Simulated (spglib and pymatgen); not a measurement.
Total pair distribution g(r) of the ideal crystal, all pairs weighted alike, broadened by a Gaussian of σ = 0.08 Å:

```
r (Å) | g(r)
      1.9 |  0.00
      2.0 | # 0.05
      2.1 | ##### 0.54
      2.2 | ################## 1.83
      2.3 | ###################### 2.15
      2.4 | #################### 1.97
      2.5 | ############################## 2.97
      2.6 | ######################## 2.42
      2.7 | ###################### 2.15
      2.8 | ################# 1.67
      2.9 | ##### 0.54
      3.0 | ##### 0.50
      3.1 | ##### 0.48
      3.2 | #### 0.36
      3.3 | ### 0.30
      3.4 | #### 0.37
      3.5 | ######### 0.92
      3.6 | ########## 0.95
      3.7 | ######## 0.76
      3.8 | ####### 0.68
      3.9 | ##### 0.46
      4.0 | ###### 0.60
      4.1 | ############ 1.19
      4.2 | ############## 1.43
      4.3 | ################# 1.64
      4.4 | ############### 1.47
      4.5 | ############ 1.18
      4.6 | ############## 1.38
      4.7 | ############# 1.25
      4.8 | ######## 0.81
      4.9 | ######## 0.79
      5.0 | ########### 1.06
      5.1 | ########## 0.97
      5.2 | ####### 0.69
      5.3 | ####### 0.68
      5.4 | ########## 0.96
      5.5 | ############ 1.22
      5.6 | ################ 1.62
      5.7 | ############## 1.43
      5.8 | ######## 0.82
      5.9 | ####### 0.65
      6.0 | ##### 0.50
```

### Question
Pick the candidate that matches the pair distribution.
A. NiP8W, P-31c (No. 163), a = b = 6.2259 Å, c = 8.7473 Å, α = β = 90.00°, γ = 120.00°
B. Ni6Mo2P3, Pmmn, origin choice 1 (No. 59), a = 3.5275 Å, b = 12.8489 Å, c = 5.6748 Å, α = β = γ = 90.00°
C. NiMoO4, C2/m (No. 12), a = 9.5480 Å, b = 8.7386 Å, c = 7.6266 Å, α = γ = 90.00°, β = 113.97°

### Answer
B, Ni6Mo2P3, Pmmn, origin choice 1 (No. 59), a = 3.5275 Å, b = 12.8489 Å, c = 5.6748 Å, α = β = γ = 90.00°

Other candidates: NiP8W, DFT-relaxed, Materials Project mp-1209791; NiMoO4, DFT-relaxed, Materials Project mp-505273.

Coordinates from mp-630883 of the Materials Project (computed, not measured). Worked out with spglib and pymatgen to 0.01 Å.
